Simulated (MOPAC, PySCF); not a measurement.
CH6O2Si, SMILES `CO[SiH2]O` (C–O–Si–O torsion 66°, O–Si–O–H torsion 69°), neutral singlet in the gas phase. 

Z-matrix (Å, degrees):
```
O
C 1 1.4101
H 2 1.0911 1 108.33
H 2 1.0945 3 108.69 1 -120.93
H 2 1.0962 3 108.50 4 -117.79
Si 1 1.6353 2 123.69 3 166.70
O 6 1.6425 1 113.63 2 65.90
H 7 0.9581 6 117.83 1 69.16
H 6 1.4812 1 104.35 2 -172.60
H 6 1.4826 9 113.47 1 -120.09
```
Charge 0, multiplicity 1.

All levels are single points at this geometry (PBE0-D4/def2-TZVP); Pople sets use spherical d functions. Orbital energies aren't observables, and empty levels follow the basis.

SVWN5/6-31G* in PySCF gives HOMO (eV) = -6.61.

### Question
Estimate the HOMO (eV) from each of these levels: PBE0-D4/def2-TZVP in PySCF; B3LYP/6-311+G** in PySCF; B3LYP/6-31G* in PySCF; PBE/6-31G* in PySCF; HF/3-21G in PySCF; HF/STO-3G in PySCF; AM1 in MOPAC; PM6 in MOPAC.

### Answer

| level | HOMO (eV) |
|---|---|
| PBE0-D4/def2-TZVP in PySCF | -8.40 |
| B3LYP/6-311+G** in PySCF | -8.22 |
| B3LYP/6-31G* in PySCF | -7.87 |
| PBE/6-31G* in PySCF | -6.51 |
| HF/3-21G in PySCF | -12.00 |
| HF/STO-3G in PySCF | -8.87 |
| AM1 in MOPAC | -11.02 |
| PM6 in MOPAC | -10.71 |
